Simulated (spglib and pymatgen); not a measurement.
This cell was written in a non-standard basis with a shifted origin.

```
CELL_PARAMETERS angstrom
      0.00000    -7.64558     0.00000
      6.23046    -3.82279     0.00000
      5.81517    -3.82279     6.57966
ATOMIC_POSITIONS crystal
  Ce 0.94487 0.91671 0.07295
  Ce 0.46567 0.77991 0.16815
  O  0.51437 0.61681 0.66865
  O  0.13817 0.68701 0.91605
  O  0.71497 0.98241 0.89805
  O  0.07957 0.61681 0.66865
  O  0.28397 0.98241 0.89805
  O  0.84427 0.46521 0.18625
  O  0.33097 0.07981 0.57245
  O  0.56627 0.23141 0.05485
  O  0.74347 0.99791 0.39455
  O  0.89617 0.07981 0.57245
  O  0.69557 0.71421 0.34305
  O  0.38367 0.46521 0.18625
  O  0.27237 0.00961 0.32505
  O  0.66707 0.69871 0.84655
  O  0.47377 0.38631 0.54555
  O  0.12657 0.71421 0.34305
  O  0.93677 0.31031 0.69555
  O  0.02687 0.23141 0.05485
  Ta 0.48857 0.04621 0.35825
  Ta 0.98637 0.04621 0.35825
  Ta 0.70527 0.34831 0.62055
  Ta 0.20527 0.34831 0.62055
  Ta 0.92197 0.65041 0.88285
  Ta 0.42417 0.65041 0.88285
```

### Question
Find the space group, the conventional cell and the occupied Wyckoff positions.

### Answer
Monoclinic, point group 2/m, Pearson symbol mS52; the primitive cell holds 26 atoms. Sites, in one of the equivalent choices of origin:

Space group C2/m (No. 12); a = 12.461 Å, b = 7.646 Å, c = 6.593 Å, α = 90.00°, β = 93.61°, γ = 90.00°

```
atom  site  symmetry       x       y       z
----  ----  --------  ------  ------  ------
Ce      4i         m  0.2604  0.0000  0.4524
Ta      8j         1  0.0322  0.2511  0.2623
Ta      4e        -1  0.2500  0.2500  0.0000
O       8j         1  0.2058  0.2845  0.2775
O       8j         1  0.4083  0.2826  0.0481
O       8j         1  0.0913  0.2697  0.5657
O       4i         m  0.0671  0.0000  0.2955
O       4i         m  0.0382  0.5000  0.2260
O       4i         m  0.2685  0.0000  0.0750
```

Structure: Materials Project mp-505070, relaxed with DFT. Worked out with spglib and pymatgen to 0.01 Å.
